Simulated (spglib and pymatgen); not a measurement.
## KCrO2: one structure

```
KCrO2
1.0
    3.06015     0.00000     0.00000
   -1.53008     2.65017     0.00000
    0.00000     0.00000    11.86257
K Cr O
2 2 4
Direct
  0.33333   0.66667   0.25000
  0.66667   0.33333   0.75000
  0.00000   0.00000   0.50000
  0.00000   0.00000   0.00000
  0.33333   0.66667   0.91480
  0.66667   0.33333   0.08520
  0.66667   0.33333   0.41480
  0.33333   0.66667   0.58520
```

Give the reciprocal lattice vectors (with 2π) and the volume of the Brillouin zone.

rows in 1/Å:
```
2.0532  1.1854  0.0000
0.0000  2.3709  0.0000
0.0000  0.0000  0.5297
```

Zone volume 2.578 Å⁻³.

Reduce the Γ-centred 18×18×4 Monkhorst–Pack mesh by symmetry and time reversal: how many points are left?

111 of 1296.

Which high-symmetry points and path would a band plot use?

One answer among several that fit: the path of Hinuma et al. (seekpath, lattice type hP2): Γ–M, M–K, K–Γ, Γ–A, A–L, L–H, H–A, L–M, H–K.

```
point      k1      k2      k3
-----  ------  ------  ------
Γ      0.0000  0.0000  0.0000
M      0.5000  0.0000  0.0000
K      0.3333  0.3333  0.0000
A      0.0000  0.0000  0.5000
L      0.5000  0.0000  0.5000
H      0.3333  0.3333  0.5000
```

Coordinates from mp-1079775 of the Materials Project (computed, not measured). (spglib and pymatgen; tolerance 0.01 Å.)
